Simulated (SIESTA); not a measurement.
Band structure of Mo2N (P1, 3 atoms in the cell).

```
Mo2N
1.0
    1.44078     0.83183     5.00210
   -1.44078     0.83183     5.00210
    0.00000    -1.66367     5.00210
Mo N
2 1
Direct
  0.21572   0.24525   0.26596
  0.78565   0.74034   0.75032
  0.99863   0.01441   0.98372
```

Computed with SIESTA with GGA PBEsol, numerical atomic orbitals DZP, PseudoDojo PBEsol standard norm-conserving potentials (rewritten from UPF to PSML).

Settings: XC.functional = GGA; XC.authors = PBEsol; potentials = PseudoDojo PBEsol standard; PAO.BasisSize = DZP; PAO.EnergyShift = 0.01 Ry; MeshCutoff = 400 Ry; kgrid.MonkhorstPack = 7 7 7; OccupationFunction = FD; ElectronicTemperature = 50 meV; MaxSCFIterations = 150; SCF.Mixer.Method = Broyden; SCF.Mixer.Weight = 0.1; SCF.Mixer.History = 6; SCF.DM.Tolerance = 1.0E-04.

The starting cell comes from a database of computed structures (which also holds hypothetical and non-ambient phases and stackings), without a prior relaxation at this level. Its atoms were displaced at random from the sites of space group no. 166. Spin polarisation is off; with an odd number of electrons in the cell that forces a metal, and a magnetic state may lie lower. Values carry the incompleteness of an atom-centred basis.

Levels in eV from the Fermi level, bands 13 to 18:
```csv
point,13,14,15,16,17,18
Γ,-4.01,-1.68,-1.50,-1.45,-0.53,0.40
L,-4.04,-3.07,-1.10,-0.98,-0.48,2.55
B1,-3.07,-2.46,-2.23,-0.53,0.64,2.05
B,-3.11,-2.75,-2.14,-0.35,0.44,2.18
Z,-4.16,-1.83,-1.51,-1.45,-0.60,-0.30
X,-3.18,-2.52,-2.21,-0.49,0.55,2.06
Q,-3.19,-2.48,-2.21,-0.52,0.60,2.05
F,-4.80,-2.67,-1.09,0.07,1.72,2.06
P1,-4.65,-2.61,-1.36,-0.27,0.93,2.49
P,-4.66,-2.70,-0.94,0.06,0.82,2.56
```

Bands cross the Fermi level along this path, so the cell is metallic at this level.

Higher empty bands are left out: an atom-centred basis made for the valence describes them poorly.
